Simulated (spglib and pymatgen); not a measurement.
```yaml
crystal:
  lattice:
    - [5.63537, 0.00000, 0.00000]
    - [-0.81094, 7.84592, 0.00000]
    - [-2.41414, -2.78195, 7.29615]
  atoms:
    - { symbol: Ca, position: [0.20030, 0.32100, 0.44960] }
    - { symbol: Ca, position: [0.79970, 0.67900, 0.55040] }
    - { symbol: H, position: [0.82620, 0.98450, 0.94590] }
    - { symbol: H, position: [0.17380, 0.01550, 0.05410] }
    - { symbol: H, position: [0.12430, 0.14880, 0.75970] }
    - { symbol: H, position: [0.87570, 0.85120, 0.24030] }
    - { symbol: H, position: [0.59580, 0.33830, 0.93740] }
    - { symbol: H, position: [0.40420, 0.66170, 0.06260] }
    - { symbol: H, position: [0.50000, 0.00000, 0.00000] }
    - { symbol: H, position: [0.00000, 0.50000, 0.00000] }
    - { symbol: P, position: [0.80300, 0.27690, 0.68840] }
    - { symbol: P, position: [0.19700, 0.72310, 0.31160] }
    - { symbol: P, position: [0.46460, 0.26280, 0.14210] }
    - { symbol: P, position: [0.53540, 0.73720, 0.85790] }
    - { symbol: O, position: [0.94530, 0.10560, 0.67710] }
    - { symbol: O, position: [0.05470, 0.89440, 0.32290] }
    - { symbol: O, position: [0.42620, 0.31210, 0.96580] }
    - { symbol: O, position: [0.57380, 0.68790, 0.03420] }
    - { symbol: O, position: [0.52790, 0.20040, 0.57330] }
    - { symbol: O, position: [0.47210, 0.79960, 0.42670] }
    - { symbol: O, position: [0.83200, 0.36800, 0.89720] }
    - { symbol: O, position: [0.16800, 0.63200, 0.10280] }
    - { symbol: O, position: [0.19010, 0.14750, 0.11240] }
    - { symbol: O, position: [0.80990, 0.85250, 0.88760] }
    - { symbol: O, position: [0.64210, 0.12520, 0.13940] }
    - { symbol: O, position: [0.35790, 0.87480, 0.86060] }
    - { symbol: O, position: [0.95230, 0.41090, 0.63220] }
    - { symbol: O, position: [0.04770, 0.58910, 0.36780] }
    - { symbol: O, position: [0.48340, 0.58060, 0.68330] }
    - { symbol: O, position: [0.51660, 0.41940, 0.31670] }
```

Write the same structure as an XYZ file.


```xyz
30
Lattice="5.6354 0.0000 0.0000 -0.8109 7.8459 0.0000 -2.4141 -2.7819 7.2961" Properties=species:S:1:pos:R:3 pbc="T T T"
Ca    -0.2169     1.2678     3.2803
Ca     2.6272     3.7962     4.0158
H      1.5740     5.0929     6.9014
H      0.8363    -0.0289     0.3947
H     -1.2542    -0.9460     5.5429
H      3.6645     6.0099     1.7533
H      0.8202     0.0465     6.8394
H      1.5901     5.0175     0.4567
H      2.8177     0.0000     0.0000
H     -0.4055     3.9230     0.0000
P      2.6388     0.2574     5.0227
P     -0.2285     4.8065     2.2735
P      2.0620     1.6666     1.0368
P      0.3483     3.3974     6.2594
O      3.6069    -1.0551     4.9402
O     -1.1966     6.1191     2.3559
O     -0.1829    -0.2381     7.0466
O      2.5932     5.3021     0.2495
O      1.4284    -0.0226     4.1829
O      0.9819     5.0865     3.1133
O      2.2242     0.3913     6.5461
O      0.1861     4.6726     0.7500
O      0.6803     0.8446     0.8201
O      1.7300     4.2194     6.4761
O      3.1804     0.5945     1.0171
O     -0.7701     4.4695     6.2791
O      3.5071     1.4651     4.6126
O     -1.0968     3.5988     2.6835
O      0.6037     2.6544     4.9855
O      1.8066     2.4095     2.3107
```

The structure is the DFT-relaxed one (GGA, GGA+U or r2SCAN) of Materials Project entry mp-706585. Worked out with spglib and pymatgen to 0.01 Å.
